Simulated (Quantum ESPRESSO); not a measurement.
Quantum ESPRESSO run on HfC (Fm-3m, 2 atoms in the cell): zone-centre phonon calculation.

Level of theory: LDA (PZ), GBRV 1.5 ultrasoft (LDA) pseudopotentials (plane waves; Quantum ESPRESSO 7.5).

```
HfC
1.0
    0.00000     2.33160     2.33160
    2.33160     0.00000     2.33160
    2.33160     2.33160     0.00000
Hf C
1 1
Direct
  0.00000   0.00000   0.00000
  0.50000   0.50000   0.50000
```

Reference input (self-consistent single point, DFT, LDA (PZ), plane waves, GBRV 1.5 ultrasoft (LDA) pseudopotentials): ecutwfc = 40 Ry; ecutrho = 320 Ry; occupations = smearing; smearing = fd; degauss = 0.0073499 Ry; potentials = {Hf: hf_lda_v1.uspp.F.UPF, C: c_lda_v1.2.uspp.F.UPF}; K_POINTS = automatic 12 12 12 0 0 0; conv_thr = 1e-11 Ry. This run's input differs from it in these lines:

```diff
@@ -20,3 +20,3 @@
 &electrons
-    conv_thr = 1.0e-11
+    conv_thr = 7.3e-07
 /
```

Step 2 (ph.x):

```fortran
phonons at the zone centre
&inputph
    prefix = 'HfC'
    outdir = './out'
    tr2_ph = 1.0d-14
    fildyn = 'dyn.G'
/
0.0 0.0 0.0
```

Step 3 (dynmat.x):

```fortran
&input
    fildyn = 'dyn.G'
    asr = 'simple'
/
```

Output (repeated stretches shortened):

Output of step 1:

```
     Self-consistent Calculation

     iteration #  1     ecut=    40.00 Ry     beta= 0.70

---- Real-time Memory Report at c_bands before calling an iterative solver
           153 MiB given to the printing process from OS
            34 MiB allocation reported by mallinfo(arena+hblkhd)
------------------

     negative rho (up, down):  1.075E-01 0.000E+00

     total energy              =    -169.23266537 Ry
     estimated scf accuracy    <       2.55797574 Ry

     iteration #  2     ecut=    40.00 Ry     beta= 0.70

---- Real-time Memory Report at c_bands before calling an iterative solver
   [... lines left out ...]
           176 MiB given to the printing process from OS
            52 MiB allocation reported by mallinfo(arena+hblkhd)
------------------

     negative rho (up, down):  1.129E-01 0.000E+00

     total energy              =    -170.25371496 Ry
     estimated scf accuracy    <       0.00000085 Ry

     iteration #  8     ecut=    40.00 Ry     beta= 0.70

---- Real-time Memory Report at c_bands before calling an iterative solver
           176 MiB given to the printing process from OS
            52 MiB allocation reported by mallinfo(arena+hblkhd)
------------------

     negative rho (up, down):  1.129E-01 0.000E+00
     End of self-consistent calculation

     the Fermi energy is    15.0376 ev

!    total energy              =    -170.25371523 Ry
     estimated scf accuracy    <       0.00000001 Ry
     smearing contrib. (-TS)   =      -0.00069694 Ry
     internal energy E=F+TS    =    -170.25301829 Ry

     convergence has been achieved in   8 iterations

     negative rho (up, down):  1.129E-01 0.000E+00

     Forces acting on atoms (cartesian axes, Ry/au):

     atom    1 type  1   force =     0.00000000   -0.00000000   -0.00000000
     atom    2 type  2   force =     0.00000000    0.00000000    0.00000000

     Total force =     0.000000     Total SCF correction =     0.000000

     negative rho (up, down):  1.129E-01 0.000E+00
          total   stress  (Ry/bohr**3)                   (kbar)     P=     -138.18
  -0.00093935   0.00000000   0.00000000         -138.18        0.00        0.00
   0.00000000  -0.00093935  -0.00000000            0.00     -138.18       -0.00
  -0.00000000   0.00000000  -0.00093935           -0.00        0.00     -138.18

   JOB DONE.
```

Output of step 2:

```
     Reading xml data from directory:

     ./out/HfC.save/

     G-vector sticks info
     --------------------
     sticks:   dense  smooth     PW     G-vecs:    dense   smooth      PW
     Sum         847     433    139                16529     5817    1067

     negative rho (up, down):  1.129E-01 0.000E+00
     Reading collected, re-writing distributed wavefunctions in ./out/

     Number and degeneracy of irreps per q-point
       N         xq(1)         xq(2)         xq(3)   N irreps
       1   0.000000000   0.000000000   0.000000000       2
        3   3

     Calculation of q =    0.0000000   0.0000000   0.0000000

     phonons at the zone centre

     bravais-lattice index     =            0
     lattice parameter (alat)  =       6.2311  a.u.
   [... lines left out ...]
     Pseudo is Ultrasoft + core correction, Zval =  4.0
     Using radial grid of  721 points,  4 beta functions with:
     Q(r) pseudized with  8 coefficients,  rinner =    1.100   1.100   1.100

     Mode symmetry, O_h (m-3m)  point group:

     Atomic displacements:
     There are    2 irreducible representations

     Representation     1      3 modes -  To be done

     Representation     2      3 modes -  To be done

     Alpha used in Ewald sum =   2.8000

     negative rho (up, down):  1.129E-01 0.000E+00
     Representation #   1 modes #   1   2   3

     Self-consistent Calculation

      iter #   1   av.it.:   5.7
      thresh= 1.000E-02 alpha_mix =  0.700 |ddv_scf|^2 =  2.357E-07

      iter #   2   av.it.:  12.9
      thresh= 4.855E-05 alpha_mix =  0.700 |ddv_scf|^2 =  9.212E-09

   [... 2 blocks of this kind left out ...]

      iter #   5   av.it.:  13.0
      thresh= 6.957E-08 alpha_mix =  0.700 |ddv_scf|^2 =  9.148E-16
     End of self-consistent calculation

     Convergence has been achieved

     Representation #   2 modes #   4   5   6

     Self-consistent Calculation

      iter #   1   av.it.:   8.0
      thresh= 1.000E-02 alpha_mix =  0.700 |ddv_scf|^2 =  1.316E-06

      iter #   2   av.it.:  13.0
      thresh= 1.147E-04 alpha_mix =  0.700 |ddv_scf|^2 =  5.927E-08

   [... 3 blocks of this kind left out ...]

      iter #   6   av.it.:  13.2
      thresh= 5.448E-08 alpha_mix =  0.700 |ddv_scf|^2 =  1.335E-16

     End of self-consistent calculation

     Convergence has been achieved

     Number of q in the star =    1
     List of q in the star:
          1   0.000000000   0.000000000   0.000000000

     Diagonalizing the dynamical matrix

     q = (    0.000000000   0.000000000   0.000000000 )

 **************************************************************************
   [... lines left out ...]
     freq (    3) =      -0.320793 [THz] =     -10.700517 [cm-1]
     freq (    4) =      12.169979 [THz] =     405.946796 [cm-1]
     freq (    5) =      12.169979 [THz] =     405.946796 [cm-1]
     freq (    6) =      12.169979 [THz] =     405.946796 [cm-1]
 **************************************************************************

     Mode symmetry, O_h (m-3m)  point group:

     freq (   1-   3) =        -10.7  [cm-1]   --> T_1u G_15  G_4- I
     freq (   4-   6) =        405.9  [cm-1]   --> T_1u G_15  G_4- I
   JOB DONE.
```

Output of step 3:

```
     diagonalizing the dynamical matrix ...

 q =      0.00000000     0.00000000     0.00000000
 **************************************************************************
     freq (    1) =      -0.000000 [THz] =      -0.000001 [cm-1]
 ( -0.701656   0.000000     0.083179   0.000000    -0.027584   0.000000   )
 ( -0.701656   0.000000     0.083179   0.000000    -0.027584   0.000000   )
     freq (    2) =       0.000000 [THz] =       0.000002 [cm-1]
 ( -0.040574   0.000000    -0.111078   0.000000     0.697148  -0.000000   )
 ( -0.040574   0.000000    -0.111078   0.000000     0.697148  -0.000000   )
     freq (    3) =       0.000000 [THz] =       0.000005 [cm-1]
 ( -0.077674   0.000000    -0.693356   0.000000    -0.114994   0.000000   )
 ( -0.077674   0.000000    -0.693356   0.000000    -0.114994   0.000000   )
     freq (    4) =      12.169952 [THz] =     405.945892 [cm-1]
 (  0.000000   0.000000     0.067140   0.000000    -0.000000   0.000000   )
 (  0.000000   0.000000    -0.997744   0.000000    -0.000000   0.000000   )
     freq (    5) =      12.169952
     Polarizability (A^3 units)
     multiply by 1.000000 for Clausius-Mossotti correction
         0.000000    0.000000    0.000000
         0.000000    0.000000    0.000000
         0.000000    0.000000    0.000000

     IR activities are in (D/A)^2/amu units

# mode   [cm-1]    [THz]      IR
    1     -0.00   -0.0000    0.0000
    2      0.00    0.0000    0.0000
    3      0.00    0.0000    0.0000
    4    405.95   12.1700    0.0000
    5    405.95   12.1700    0.0000
    6    405.95   12.1700    0.0000

   JOB DONE.
```

The run converged in 8 iterations. 

Summary of the result:
- Free energy E − TS: -2316.4198 eV
- Fermi level (on the code's own zero): 15.04 eV
- Zone-centre frequencies (cm⁻¹; negative means imaginary): 0, 0, 0, 406, 406, 406

The starting cell has typed, rounded lattice constants, without a prior relaxation at this level. Its lattice was rescaled by up to half a per cent.
